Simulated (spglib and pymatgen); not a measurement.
Space group C2/m (No. 12); a = 15.3254 Å, b = 6.3223 Å, c = 13.2903 Å, α = 90.00°, β = 120.18°, γ = 90.00°

```
atom  site  symmetry       x       y       z
----  ----  --------  ------  ------  ------
Cu      4i         m  0.1216  0.0000  0.0938
Cu      4i         m  0.2109  0.5000  0.2653
Cu      4i         m  0.3845  0.0000  0.2152
Cu      2d       2/m  0.0000  0.5000  0.5000
Cu      4e        -1  0.2500  0.2500  0.0000
Se      4i         m  0.0394  0.0000  0.8052
Se      4i         m  0.2541  0.0000  0.3622
Cl      4i         m  0.1329  0.5000  0.0704
Cl      4i         m  0.0513  0.5000  0.3612
Cl      4i         m  0.1640  0.0000  0.5530
O       4i         m  0.2414  0.0000  0.0791
O       8j         1  0.3741  0.2935  0.1542
O       4i         m  0.3685  0.0000  0.3644
O       4i         m  0.0158  0.0000  0.9208
O       8j         1  0.1880  0.1929  0.2540
```

Primitive lattice vectors (Å):
```
 7.6627  -3.1611   0.0000
 7.6627   3.1611   0.0000
-6.6807   0.0000  11.4892
```

### Question
Compute the reciprocal basis b1, b2, b3 (a_i·b_j = 2π δ_ij).

### Answer
rows in 1/Å:
```
 0.4100  -0.9938   0.2384
 0.4100   0.9938   0.2384
 0.0000   0.0000   0.5469
```

Zone volume 0.4457 Å⁻³.

### Question
Reduce the Γ-centred 6×6×3 Monkhorst–Pack mesh by symmetry and time reversal: how many points are left?

### Answer
34 of 108.

Structure: Materials Project mp-558647, relaxed with DFT. (spglib and pymatgen; tolerance 0.01 Å.)
